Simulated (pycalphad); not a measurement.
## Effect of Nb content in Ti-Nb

Source of the numbers: pycalphad with the COST 507 light-alloy database (1999); pressure 1 atm. These are 1990s assessments: newer ones move some temperatures and phases. Amounts are mole fractions of atoms.

```csv
alloy,liquidus (K),first solid,solidus (K),phases at 1300 K
Ti-19.45Nb (at.%),2054,bcc,2008,bcc 1.00
Ti-38.9Nb (at.%),2228,bcc,2124,bcc 1.00
Ti-77.8Nb (at.%),2547,bcc,2451,bcc 1.00
```
